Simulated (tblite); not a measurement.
trifluoroiodomethane (CF3I), singlet, geometry from GFN2-xTB; GFN1-xTB with ALPB(water) (tblite 0.6.0).

tblite was given this input:
```
$ tblite run mol.xyz --method gfn1 --charge 0 --spin 0 --alpb water --json tblite.json --no-restart

# file mol.xyz
5

F     -1.66535810     1.18875203    -0.23640787
C     -1.18219702    -0.02355094    -0.03090795
F     -1.66741670    -0.47662579     1.11129972
F     -1.60546198    -0.81050249    -1.00399960
I      0.97240214     0.01937154     0.02542297
```

**Question.** Write the output that tblite gives for this input, abridged.

**Answer.** 
```
xTB calculator
 | screened Coulomb repulsion
 | Coulomb electrostatics
 |  * isotropic Klopman-Ohno-Mataga-Nishimoto electrostatics
 |  * onsite third-order electrostatics
 | DFT-D3(BJ) dispersion correction
 | Interactions (3)
 | [1] alpb/gbsa reaction field model
 | [2] cds contribution to solvation
 | [3] empirical free energy shift and standard state/solvent correction

halogen bonding energy    0.0000000000000E+00 Eh
repulsion energy          3.7937997449427E-02 Eh
dispersion energy        -1.2285262193025E-03 Eh
interaction energy        2.9710040314479E-03 Eh
number of electrons       3.2000000000000E+01 e
integral cutoff           2.3808421393427E+01 bohr

------------------------------------------------------------
  cycle        total energy    energy error   density error
------------------------------------------------------------
      1     -21.15761972084  -2.1197300E+01   5.4996181E-01
      2     -21.46439761438  -3.0677789E-01   2.8054038E-01
      3     -21.48860139640  -2.4203782E-02   1.4509434E-01
      4     -21.48920547796  -6.0408156E-04   5.4592013E-02
      5     -21.49101397539  -1.8084974E-03   2.1730114E-02
      6     -21.49176307167  -7.4909628E-04   3.2717839E-04
      7     -21.49176314449  -7.2817993E-08   2.7867092E-04
      8     -21.49176325944  -1.1494954E-07   2.6012791E-06
------------------------------------------------------------

electronic energy        -2.1531443734703E+01 Eh
total energy             -2.1491763259441E+01 Eh

Post processing:
 | Mayer-Wiberg bond orders

[Info] JSON dump of results written to 'tblite.json'
```
